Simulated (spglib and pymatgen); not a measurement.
```
CELL_PARAMETERS angstrom
      0.00000     3.12511     3.12511
      3.12511     0.00000     3.12511
      3.12511     3.12511     0.00000
ATOMIC_POSITIONS crystal
  V  0.00000 0.00000 0.00000
  W  0.25000 0.25000 0.25000
  W  0.75000 0.75000 0.75000
  W  0.50000 0.50000 0.50000
```

Give the reciprocal lattice vectors (with 2π) and the volume of the Brillouin zone.

rows in 1/Å:
```
-1.0053   1.0053   1.0053
 1.0053  -1.0053   1.0053
 1.0053   1.0053  -1.0053
```

Zone volume 4.064 Å⁻³.

Reduce the Γ-centred 6×6×6 Monkhorst–Pack mesh by symmetry and time reversal: how many points are left?

16 of 216.

Give a standard band path and its points in this reciprocal basis.

One answer among several that fit: the path of Hinuma et al. (seekpath, lattice type cF2): Γ–X, X–U, K–Γ, Γ–L, L–W, W–X.

```
point      k1      k2      k3
-----  ------  ------  ------
Γ      0.0000  0.0000  0.0000
X      0.5000  0.0000  0.5000
U      0.6250  0.2500  0.6250
K      0.3750  0.3750  0.7500
L      0.5000  0.5000  0.5000
W      0.5000  0.2500  0.7500
```

Structure: Materials Project mp-1187702, relaxed with DFT. (spglib and pymatgen; tolerance 0.01 Å.)
